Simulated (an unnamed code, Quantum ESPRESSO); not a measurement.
## V2OF5 (P1, 8 atoms in the cell) computed with different codes at matched settings

Self-consistent single point, at a second geometry (lattice scaled by 0.98). First geometry:

```yaml
crystal:
  lattice:
    - [5.06785, 0.00000, 0.00000]
    - [-2.47379, 4.46170, 0.00000]
    - [-2.49292, -1.49017, 4.41503]
  atoms:
    - { symbol: V, position: [0.68305, 0.32903, 0.01396], spin: 2.0 }
    - { symbol: V, position: [0.69203, 0.86100, 0.53164], spin: 2.0 }
    - { symbol: O, position: [0.76070, 0.17709, 0.78009] }
    - { symbol: F, position: [0.58642, 0.49217, 0.26562] }
    - { symbol: F, position: [0.17553, 0.99220, 0.78410] }
    - { symbol: F, position: [0.80291, 0.10498, 0.28962] }
    - { symbol: F, position: [0.19735, 0.70274, 0.27301] }
    - { symbol: F, position: [0.56794, 0.57904, 0.76673] }
```
(The spins are starting values, not results.)

Shared settings, as the unnamed code writes them: kpoints.mp_grid.grid = 3 3 3; scf.occupations.method = fermi_dirac; scf.occupations.width = 0.02 eV. Potentials and cutoffs stand in the table.

```
code                                                                              model  ΔF from the first geometry (meV/atom)  pressure (GPa)  largest force (eV/Å)  size of the net moment (μB/atom)   cutoff
----------------  ---------------------------------------------------------------------  -------------------------------------  --------------  --------------------  --------------------------------  -------
Quantum ESPRESSO  PBEsol, PseudoDojo standard norm-conserving (PBESOL) pseudopotentials                                    8.0            6.74                 1.516                              0.38    85 Ry
unnamed                                                 PBEsol, PAW files made with PBE                                   10.2            6.69                 1.527                              0.38  default
```

For the unnamed code (by 0.6 GPa) the energy change implies a higher mean pressure, against the two pressures, than for the other programs: a sign of finite-basis (Pulay) stress.

Size of the force on each atom (eV/Å): Sizes of forces hide their directions.

| code | V1 | V2 | O3 | F4 | F5 | F6 | F7 | F8 |
|---|---|---|---|---|---|---|---|---|
| Quantum ESPRESSO | 1.516 | 1.383 | 1.068 | 0.903 | 0.817 | 0.376 | 1.115 | 0.403 |
| unnamed code | 1.527 | 1.387 | 1.066 | 0.931 | 0.837 | 0.395 | 1.134 | 0.410 |

On the unnamed code's run: the magnetic order is the one reached from the typed start; others were not searched systematically.

The spread over the programs that give each value: ΔF from the first geometry within 2.2 meV/atom; pressure within 0.05 GPa; largest force within 0.011 eV/Å; size of the net moment within 0.00 μB/atom.

The unnamed code's pressure is given at a fixed set of plane waves, as the other plane-wave codes print theirs; with its correction for the finite basis it is 7.27 GPa (the shift of 0.59 GPa shows how far the cutoff is from converged).

The shared mesh is coarse (it stands for a supercell whose shortest vector is 15 Å), so the values are not converged in it.

The starting cell comes from a database of computed structures (which also holds hypothetical and non-ambient phases and stackings), without a prior relaxation at this level. Its atoms were displaced at random from the sites of space group no. 1. For this run, on top of that: lattice scaled by 0.98.

Keys are those of the unnamed code.
